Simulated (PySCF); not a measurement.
Gas-phase reaction: K2 + Cl2 ⇌ 2 KCl

Energies from PySCF, thermal terms from the rigid-rotor harmonic-oscillator model, ideal gas at 1 bar. Table values come from the NASA 1993 polynomials. After a fit of one offset per element over all species, the range-separated, M06-2X, PBE0/def2-QZVP and CCSD(T)/def2-TZVPP enthalpies, where run, lie to one side of the table for K2 (-20 kJ/mol): a fault of the table's entry, another state or a shared error of the levels is possible; this was not checked at source. † marks an energy on the PBE0/def2-TZVP geometry and frequencies; other levels use their own. MP2 freezes the core. 6-31G* has spherical d functions here. All species are closed-shell singlets. B3LYP is the form with VWN-RPA correlation. For K the outer core is correlated in a valence basis, which is rough. MP2 isn't extrapolated to the basis-set limit; its ΔH°(298 K) is -510.7 kJ in def2-SVP and -542.3 kJ in def2-TZVPP. The harmonic model lacks anharmonicity and excited electronic states, which grow with temperature; levels with a mode under 35 cm⁻¹ are left out. The table's entry may be an old estimate for K2 (not checked at source).

```json
[
 {"level": "table", "ΔH°(298 K), kJ": "-553.0", "minus table": "-", "ΔG°(2000 K), kJ": "-567.0"},
 {"level": "B3LYP/6-31G*", "ΔH°(298 K), kJ": "-509.6", "minus table": "43.4", "ΔG°(2000 K), kJ": "-522.1"},
 {"level": "B3LYP/def2-TZVP†", "ΔH°(298 K), kJ": "-521.5", "minus table": "31.5", "ΔG°(2000 K), kJ": "-534.4"},
 {"level": "BLYP/def2-TZVP†", "ΔH°(298 K), kJ": "-496.9", "minus table": "56.1", "ΔG°(2000 K), kJ": "-509.7"},
 {"level": "HF/def2-TZVP†", "ΔH°(298 K), kJ": "-549.4", "minus table": "3.6", "ΔG°(2000 K), kJ": "-562.3"},
 {"level": "MP2/def2-SVP†", "ΔH°(298 K), kJ": "-510.7", "minus table": "42.3", "ΔG°(2000 K), kJ": "-523.6"},
 {"level": "ωB97M-V/def2-TZVP†", "ΔH°(298 K), kJ": "-541.3", "minus table": "11.7", "ΔG°(2000 K), kJ": "-554.2"},
 {"level": "ωB97X-V/def2-TZVP†", "ΔH°(298 K), kJ": "-560.7", "minus table": "-7.7", "ΔG°(2000 K), kJ": "-573.6"}
]
```
